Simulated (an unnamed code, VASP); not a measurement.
# GaSb in two plane-wave programs

One calculation is typed for both programs; each brings its own data sets and cutoff. How far apart do they land? The cell is taken from a series of VASP runs on this material, whose earlier steps may have relaxed, scaled or displaced it; both programs get it as it stands.

Calculated with the unnamed code; plane waves, with VASP 6.6.1 beside it; relaxation of cell and atoms at LDA and zone-centre phonons at r2SCAN.

## Step 1: Set-up

Symmetry: F-43m, No. 216, cubic system. Conventional cell: a = 6.054 Å, b = 6.054 Å, c = 6.054 Å, α = 90.00°, β = 90.00°, γ = 90.00°. Nearest to Sb lie 4 Ga at 2.62 Å. Nearest to Ga lie 4 Sb at 2.62 Å. Farther neighbours are not listed.

As a file:

```cif
data_structure
_symmetry_space_group_name_H-M 'P 1'
_symmetry_Int_Tables_number 1
_cell_length_a 4.2810
_cell_length_b 4.2810
_cell_length_c 4.2810
_cell_angle_alpha 60.000
_cell_angle_beta 60.000
_cell_angle_gamma 60.000
_cell_volume 55.48
loop_
_atom_site_label
_atom_site_type_symbol
_atom_site_fract_x
_atom_site_fract_y
_atom_site_fract_z
_atom_site_occupancy
Sb1 Sb 0.25000 0.25000 0.25000 1
Ga2 Ga 0.00000 0.00000 0.00000 1
```

## Step 2: VASP: relaxation of cell and atoms, LDA

The relaxed volume is the usual yardstick between codes: its relative difference is about their pressure difference at one cell divided by the bulk modulus.

Lines of VASP's logs that name or quote its potential files are left out.

Contents of INCAR:

```
SYSTEM = GaSb
PREC = Accurate
ENCUT = 450
EDIFF = 1E-07
NELM = 100
ISMEAR = 0
SIGMA = 0.03
LREAL = .FALSE.
ALGO = Normal
GGA = CA
NBANDS = 15
LORBIT = 11
LWAVE = .FALSE.
LCHARG = .FALSE.
KPAR = 8
IBRION = 2
NSW = 50
ISIF = 3
EDIFFG = -0.002
```

Contents of POSCAR:

```
GaSb
1.0
    0.0000000000      3.0271018283      3.0271018283
    3.0271018283      0.0000000000      3.0271018283
    3.0271018283      3.0271018283      0.0000000000
Sb Ga
1 1
Direct
    0.2500000000      0.2500000000      0.2500000000
    0.0000000000      0.0000000000      0.0000000000
```

Contents of KPOINTS:

```
Automatic mesh
0
Gamma
10 10 10
0 0 0
```

PAW data sets: Sb and Ga_d (LDA family, release 64).

Launch:

```bash
mpirun -np 8 vasp_std
```

Numbers of over 12 decimals in the logs are rounded to 6 here.

Output:

```text
[banner, memory and clock lines left out]
running    8 mpi-ranks, on    1 nodes
 distrk:  each k-point on    1 cores,    8 groups
 distr:  one band on    1 cores,    1 groups

 POSCAR found type information on POSCAR SbGa
 POSCAR found :  2 types and       2 ions
|                                                                             |
|           W    W    AA    RRRRR   N    N  II  N    N   GGGG   !!!           |
|           W    W   A  A   R    R  NN   N  II  NN   N  G    G  !!!           |
|           W    W  A    A  R    R  N N  N  II  N N  N  G       !!!           |
|           W WW W  AAAAAA  RRRRR   N  N N  II  N  N N  G  GGG   !            |
|           WW  WW  A    A  R   R   N   NN  II  N   NN  G    G                |
|           W    W  A    A  R    R  N    N  II  N    N   GGGG   !!!           |
|                                                                             |
|     For optimal performance we recommend to set                             |
|       NCORE = 2 up to number-of-cores-per-socket                            |
|     NCORE specifies how many cores store one orbital (NPAR=cpu/NCORE).      |
|     This setting can greatly improve the performance of VASP for DFT.       |
|     The default, NCORE=1 might be grossly inefficient on modern             |
|     multi-core architectures or massively parallel machines. Do your        |
|     Unfortunately you need to use the default for GW and RPA                |
|     calculations (for HF NCORE is supported but not extensively tested      |
|     yet).                                                                   |
|                                                                             |

 LDA part: xc-table for (Slater(with rela. corr.)+CA(PZ))
 , standard interpolation
 POSCAR, INCAR and KPOINTS ok, starting setup
 FFT: planning ... GRIDC
 FFT: planning ... GRID_SOFT
 FFT: planning ... GRID
 WAVECAR not read
 entering main loop
       N       E                     dE             d eps       ncg     rms          rms(c)
DAV:   1     0.782121150670E+02    0.78212E+02   -0.81288E+03  1426   0.136E+03
DAV:   2    -0.274477353827E+01   -0.80957E+02   -0.77986E+02  1662   0.291E+02
DAV:   3    -0.868904473650E+01   -0.59443E+01   -0.59161E+01  1676   0.653E+01
DAV:   4    -0.879772022567E+01   -0.10868E+00   -0.10866E+00  1733   0.100E+01
DAV:   5    -0.880033264246E+01   -0.26124E-02   -0.26123E-02  1787   0.139E+00    0.343E+00
DAV:   6    -0.870901862854E+01    0.91314E-01   -0.76217E-02  2105   0.448E+00    0.199E+00
DAV:   7    -0.867214548721E+01    0.36873E-01   -0.53036E-02  1585   0.186E+00    0.293E-01
DAV:   8    -0.867189511971E+01    0.25037E-03   -0.48547E-03  1792   0.858E-01    0.985E-02
DAV:   9    -0.867197322198E+01   -0.78102E-04   -0.34756E-04  1710   0.166E-01    0.402E-02
DAV:  10    -0.867196606162E+01    0.71604E-05   -0.17665E-05  1820   0.370E-02    0.144E-02
DAV:  11    -0.867196814990E+01   -0.20883E-05   -0.44543E-06  1621   0.198E-02    0.523E-03
DAV:  12    -0.867196811662E+01    0.33284E-07   -0.23612E-07  1787   0.353E-03
   1 F= -.86719681E+01 E0= -.86719664E+01  d E =-.867197E+01
[...]
2 F= -.86719671E+01 E0= -.86719659E+01  d E =0.991307E-06
[...]
3 F= -.86719693E+01 E0= -.86719677E+01  d E =-.117348E-05
[...]
4 F= -.86719690E+01 E0= -.86719676E+01  d E =-.880264E-06
 curvature:  -0.27 expect dE=-0.793E-06 dE for cont linesearch -0.793E-06
 ZBRENT: interpolating
 opt :   0.4982  next Energy=    -8.671970 (dE=-0.147E-05)
 bond charge predicted
       N       E                     dE             d eps       ncg     rms          rms(c)
DAV:   1    -0.867197150243E+01   -0.24918E-05   -0.27630E-05  1781   0.871E-02    0.849E-03
DAV:   2    -0.867196975572E+01    0.17467E-05   -0.31966E-06  1739   0.336E-02    0.386E-03
DAV:   3    -0.867196932598E+01    0.42974E-06   -0.44547E-07  1648   0.108E-02    0.888E-04
DAV:   4    -0.867196927747E+01    0.48509E-07   -0.44839E-08   761   0.287E-03
   5 F= -.86719693E+01 E0= -.86719678E+01  d E =-.116085E-05
 curvature:  -0.10 expect dE=-0.320E-07 dE for cont linesearch -0.320E-07
 trial: gam=-0.14951 g(F)=  0.490E-47 g(S)=  0.311E-06 ort = 0.170E-05 (trialstep = 0.900E+00)
 search vector abs. value=  0.105E-07
 reached required accuracy - stopping structural energy minimisation
```

OUTCAR, selected parts (step 2):

```text
ion  position               nearest neighbor table
   1  0.250  0.250  0.250-   2 2.62   2 2.62   2 2.62   2 2.62
   2  0.000  0.000  0.000-   1 2.62   1 2.62   1 2.62   1 2.62

  LATTYP: Found a face centered cubic cell.
 ALAT       =     6.0542036566

 Subroutine GETGRP returns: Found 24 space group operations
 (whereof 24 operations were pure point group operations)

The static configuration has the point symmetry T_d .

 Found     47 irreducible k-points:

   k-points           NKPTS =     47   k-points in BZ     NKDIM =     47   number of bands    NBANDS=     15

   dimension x,y,z NGX =    30 NGY =   30 NGZ =   30
   dimension x,y,z NGXF=    60 NGYF=   60 NGZF=   60

   ENCUT  =  450.0 eV  33.07 Ry    5.75 a.u.   7.40  7.40  7.40*2*pi/ulx,y,z

   NELECT =      18.0000    total number of electrons

 k-points in reciprocal lattice and weights: Automatic mesh
   0.00000000  0.00000000  0.00000000       0.001
   0.10000000  0.00000000  0.00000000       0.008
   0.20000000  0.00000000  0.00000000       0.008
   0.30000000  0.00000000  0.00000000       0.008
   0.40000000  0.00000000  0.00000000       0.008
   0.50000000  0.00000000  0.00000000       0.004
   0.10000000  0.10000000  0.00000000       0.006
   0.20000000  0.10000000  0.00000000       0.024
   0.30000000  0.10000000  0.00000000       0.024
[...]
-0.30000000  0.40000000  0.20000000       0.024
  -0.30000000  0.50000000  0.20000000       0.012

 average (electrostatic) potential at core
       1 -88.3603       2 -66.6019

 E-fermi :   5.0683

 k-point     1 :       0.0000    0.0000    0.0000
  band No.  band energies     occupation
    ...
      5     -10.1445      2.00000
      6      -6.7297      2.00000
      7       5.0124      1.99159
      8       5.0124      1.99159
      9       5.0124      1.99159
     10       5.1158      0.02524
     11       7.7528      0.00000
     12       7.7528      0.00000
     13       7.7528      0.00000
     14      10.6516      0.00000
    ...

 k-point     2 :       0.1000    0.0000    0.0000
  band No.  band energies     occupation
    ...
      5     -10.1446      2.00000
      6      -6.6230      2.00000
      7       3.4078      2.00000
      8       4.8303      2.00000
      9       4.8303      2.00000
     10       6.0211      0.00000
     11       7.9982      0.00000
     12       7.9982      0.00000
     13       8.1635      0.00000
     14      11.2522      0.00000
    ...

 k-point     3 :       0.2000    0.0000    0.0000
  band No.  band energies     occupation
    ...
      5     -10.1449      2.00000
      6      -6.3120      2.00000
      7       1.6904      2.00000
      8       4.4595      2.00000
      9       4.4595      2.00000
     10       5.9440      0.00000
     11       8.4631      0.00000
     12       8.4631      0.00000
     13       9.4603      0.00000
     14      12.1134      0.00000
    ...

  Total       -0.0020732     -0.0020732     -0.0020732      0.0000000      0.0000000     -0.0000000
  in kB       -0.0598995     -0.0598995     -0.0598995      0.0000000      0.0000000     -0.0000000
  external PRESSURE =      -0.0598995 kB  Pullay stress =       0.0000000 kB

  energy-cutoff  :      450.00
  volume of cell :       55.45
      direct lattice vectors                 reciprocal lattice vectors
     0.000000000  3.026689750  3.026689750    -0.165196978  0.165196978  0.165196978
     3.026689750  0.000000000  3.026689750     0.165196978 -0.165196978  0.165196978
     3.026689750  3.026689750  0.000000000     0.165196978  0.165196978 -0.165196978

 POSITION                                       TOTAL-FORCE (eV/Angst)
 -----------------------------------------------------------------------------------
      1.51334      1.51334      1.51334        -0.000000     -0.000000     -0.000000
      0.00000      0.00000      0.00000         0.000000      0.000000      0.000000
 -----------------------------------------------------------------------------------
    total drift:                               -0.000000     -0.000000      0.000000

  FREE ENERGIE OF THE ION-ELECTRON SYSTEM (eV)
  ---------------------------------------------------
  free  energy   TOTEN  =        -8.6719692775 eV

  energy  without entropy=       -8.6719663157  energy(sigma->0) =       -8.67196780

 reached required accuracy - stopping structural energy minimisation

 total charge
# of ion       s       p       d       tot
------------------------------------------
    1        1.136   1.363   0.031   2.530
    2        0.920   0.798   9.966  11.684
--------------------------------------------------
tot          2.056   2.161   9.997  14.214

[... 3 further parts left out ...]
```

## Step 3: unnamed code: relaxation of cell and atoms, LDA

The unnamed code runs on its default PAW (the set named soft_2) files.

The same cell, functional (in two slightly different forms), mesh and smearing now go to the unnamed code, which takes its cutoff from its data sets.

Contents of input.yaml:

```yaml
crystal:
  lattice:
    - [0.0, 3.0271018283, 3.0271018283]
    - [3.0271018283, 0.0, 3.0271018283]
    - [3.0271018283, 3.0271018283, 0.0]
  atoms:
    - { symbol: Sb, position: [0.25, 0.25, 0.25] }
    - { symbol: Ga, position: [0.0, 0.0, 0.0] }
hamiltonian:
  xc: lda
  pseudopotentials: { kind: paw }
kpoints:
  mp_grid: { grid: [10, 10, 10] }
scf:
  occupations: { method: gaussian, width: 0.03 }
relax:
  f_tol: 0.01
  max_steps: 60
  cell: { stress_tol: 0.05 }
output:
  forces: true
  stress: true
```

Launch:

```bash
dft run input.yaml --threads 4 --pin off --max-ram 9216MiB --backend cpu --events-out ev --progress --plain --runs-dir out
```

Output:

```text
Engine: dft, aarch64-unknown-linux-gnu
Pseudopotentials: kind: paw
Pseudopotential: Sb, paw, valence charge 15, recommended cutoff 420 eV (normal), Sb.paw
Pseudopotential: Ga, paw, valence charge 13, recommended cutoff 420 eV (normal), Ga.paw
Functional definition: SPW92
  exchange = slater_x
  correlation = pw_c
Crystal: 2 atoms, lattice volume = 55.477 Å³
Basis set: ecut = 420 eV, 1067 PW (Γ)
Bands: 18, of which v1, the nominal top of the filled ones, is band 14 counted from 1 (13 counted from 0)
Symmetry: 24 space group operations
Space group: F-43m (ITA 216), of the structure as read, at distance tolerance 3.8e-5 Å
k-points: 47 of 1000 (time reversal used)
Non-local potential: Sb, projectors of the file, l = 0: 2, l = 1: 2, l = 2: 2, l = 3: 2
Non-local potential: Ga, projectors of the file, l = 0: 2, l = 1: 2, l = 2: 3, l = 3: 1
PAW form: soft (Blöchl's): semilocal exchange-correlation on the pseudo side does not see the compensation charge
PAW frozen core: Sb, regenerated for the run's functional, and the local potential with it (the file was generated under x = pbe(κ = 0.804, μ = 0.219515), c = pbe(β = 0.066725))
PAW frozen core: Ga, regenerated for the run's functional, and the local potential with it (the file was generated under x = pbe(κ = 0.804, μ = 0.219515), c = pbe(β = 0.066725))
PAW one-centre angular grid: Sb, 590 points (default); XC on 64 Gauss nodes
PAW one-centre angular grid: Ga, 590 points (default); XC on 64 Gauss nodes
Initial density: superposition of atomic densities (neutral atoms: chi_scale 0, normalization atom), corrected by the library's trained network
Initial wavefunctions: pseudopotential atomic-orbital guess
Functional: x = slater, c = lda
SCF iter   1: F=—  HF=-10043.055140 eV  |F-HF|=—  |Δ(HF+E_count)|=         —  Δρ=5.85e-3  dr2=8.67e-3  ethr=1.77e-3  ⟨swp⟩=6.1  Hψ=4526  notcnv=0
preconditioner: auto → none  [insulator: Δε(μ)=0.032 eV  Ē_g=14.720 eV  σ=0.030 eV  W_gap=0.52  n_scr=14 (ndim 8)  ℏωp=21.2 eV  f_vac=0.085  D(μ)=0.09/eV (n_scr^D=0)  ε∞_Penn≈3.1]
SCF iter   2: F=—  HF=-10043.051527 eV  |F-HF|=—  |Δ(HF+E_count)|=   3.61e-3  Δρ=2.42e-3  dr2=1.15e-3  ethr=3.10e-5  ⟨swp⟩=2.5  Hψ=1982  notcnv=0
SCF iter   3: F=—  HF=-10043.051534 eV  |F-HF|=—  |Δ(HF+E_count)|=   7.29e-6  Δρ=5.61e-4  dr2=1.26e-4  ethr=4.10e-6  ⟨swp⟩=2.4  Hψ=1281  notcnv=0
SCF iter   4: F=—  HF=-10043.051515 eV  |F-HF|=—  |Δ(HF+E_count)|=   1.89e-5  Δρ=2.19e-4  dr2=1.60e-5  ethr=4.50e-7  ⟨swp⟩=2.0  Hψ=1270  notcnv=0
SCF iter   5: F=—  HF=-10043.051509 eV  |F-HF|=—  |Δ(HF+E_count)|=   6.23e-6  Δρ=2.48e-5  dr2=3.11e-7  ethr=5.70e-8  ⟨swp⟩=2.0  Hψ=1270  notcnv=0
SCF iter   6: F=-10043.051509 eV  HF=-10043.051509 eV  |F-HF|=2.87e-9  |Δ(HF+E_count)|=   6.45e-8  Δρ=4.54e-6  dr2=8.91e-9  ethr=3.57e-10  ⟨swp⟩=4.5  Hψ=3034  notcnv=0
SCF 1 converged in 6 iterations: F = -10043.051509 eV  dr2 = 8.91e-9
  greatest PAW one-centre occupation: 0.998 electrons in one spin orbital (limit 2), on the Sb atom at site 0 (counted from 0), in its partial waves of l = 2
relax step   1: F+E_penalty+E_count = -10043.05150873 eV  Δ(F+E_penalty+E_count) = +0.000e0 eV  max|allowed force component| = 1.850e-16 eV/Å  Δτ_max = 0.0000 Å  P = -0.164 GPa  Ω = 55.477 Å³  (6 SCF iters, dr2 threshold 1.00e-7 eV, accepted)
[...]
relax step   2: F+E_penalty+E_count = -10043.05163235 eV  Δ(F+E_penalty+E_count) = -1.236e-4 eV  max|allowed force component| = 4.626e-17 eV/Å  Δτ_max = 0.0000 Å  P = +0.042 GPa  Ω = 55.265 Å³  energy of the carried Pulay correction = +4.150e-5 eV  (4 SCF iters, dr2 threshold 6.75e-8 eV, accepted)
[...]
relax step   3: F+E_penalty+E_count = -10043.05159003 eV  Δ(F+E_penalty+E_count) = +4.232e-5 eV  max|allowed force component| = 4.626e-17 eV/Å  Δτ_max = 0.0000 Å  P = +0.042 GPa  Ω = 55.265 Å³  stress off target by 4.19e-2 GPa  SCF on the basis re-selected at this cell (its energy is not comparable with the rows above)  (4 SCF iters)
basis re-selected at this cell: Δ(F+E_penalty+E_count) = +4.232e-5 eV, ΔP = +0.000 GPa vs the last step (what re-selecting the basis moved, of the pressure what is left beyond the Pulay correction that the steps carried, after the strain that the cell walked since its last selection, with what the two solves' SCF thresholds leave and, on support functions, any second-order correction that the steps lacked; it is no m [...]
SCF converged after 4 iterations
Free energy (F): -10043.051590 eV
Harris-Foulkes:  -10043.051590 eV  (|F-HF|=5.46e-12)
Internal energy: -10043.051577 eV  (E = F + TS)
E sigma→0 (E₀):  -10043.051584 eV
Entropy (-TS):   -0.000013 eV (-0.006 meV/atom)
Fermi energy:    7.893165 eV
--- Per-component energies (eV) ---
  E_band       = -259.716937
  E_kinetic    = 325.674053
  E_local      = -3875.761823  (includes V_loc(G=0)·N_el)
  E_nonlocal   = 793.259456
  E_hartree    = 1781.828246
  E_xc         = -207.039406
  E_vxc        = -156.406392  (∫ρ·V_xc dr)
  E_paw        = -6339.885650  (= ΣΔE_a)
  E_vpaw       = -910.138476  (= ΣTr[D̂ρ^β])
  E_aug_tail   = -0.000127  (compensation charges beyond the density's cutoff)
  E_ewald      = -2523.413630
  E_core_change = 2.287303  (= ΣΔE_core)
  E_smearing   = -0.000013  (= −TS)
  E_closure    = -0.000000  (closes the sum)
  Σ components = -10043.051590   (vs F -10043.051590, Δ=0.00e0)
--- Forces (eV/Å), atoms counted from 1 ---
  atom   1  Sb    -0.00000000     0.00000000     0.00000000
  atom   2  Ga     0.00000000    -0.00000000    -0.00000000
  max |Σ_I F_I| component: 3.93e-17 eV/Å
--- Stress (GPa, compression-positive) ---
        0.041934       0.000000       0.000000
        0.000000       0.041934       0.000000
        0.000000       0.000000       0.041934
  P = ⅓ Tr σ = 0.0419 GPa (0.419 kbar)
--- Relaxed structure (2 steps of the walk, 2 accepted, 1 SCFs on fresh bases) ---
  F+E_penalty+E_count = -10043.05159003 eV   max|allowed force component| = 4.626e-17 eV/Å   (the final SCF, on the basis selected at the relaxed cell)
  cell:  # Å, volume = 55.2650 Å³
    - [0, 3.023245, 3.023245]
    - [3.023245, 0, 3.023245]
    - [3.023245, 3.023245, 0]
  atoms:
    - { symbol: Sb, position: [0.250000, 0.250000, 0.250000] }
    - { symbol: Ga, position: [0, 0, 0] }
```

It took 3 s on 4 threads of Arm Neoverse V1, shared host; peak memory 0.39 GiB.

## Step 4: Differences

Known differences besides the potentials themselves: the two LDA forms differ slightly; both relaxations stop at a tolerance, which leaves soft axes loose, and VASP keeps its plane-wave basis; the data sets hold 28 valence electrons in the unnamed code (default PAW (the set named soft_2) files) and 18 in VASP; the cutoff is 420 eV in the unnamed code and 450 eV in VASP; VASP's log shows a relativistic correction to its local exchange, the unnamed code's none; the unnamed code adds a Pulay correction to the stress that steers its cell, VASP none. Total energies have different zeros and are not compared.

Compared:

```tsv
quantity	unnamed code	VASP	difference
volume (Å³)	55.27	55.45	-0.34 %
edge a after relaxation, in the typed setting (Å)	4.276	4.280	-0.11 %
```

The walks stopped with 0.04 GPa left in the unnamed code and -0.01 GPa in VASP; each walk ends within a tolerance, so the volume difference is uncertain by about these residues over the bulk modulus, most in soft cells.

[end of part 1 of 2]

[Lines on the potential files, build, host, timing and source positions are cut from VASP's logs without a mark.]

[Logs are printed without paths, hosts, clocks, repeated set-up lines and the standing remarks that a program may print on its own settings, such as how far it seeks lower states.]

[Hosts, paths, dates, database ids (printed as entryN), source tags and the programs' standing remarks are cut or masked in the printed files.]
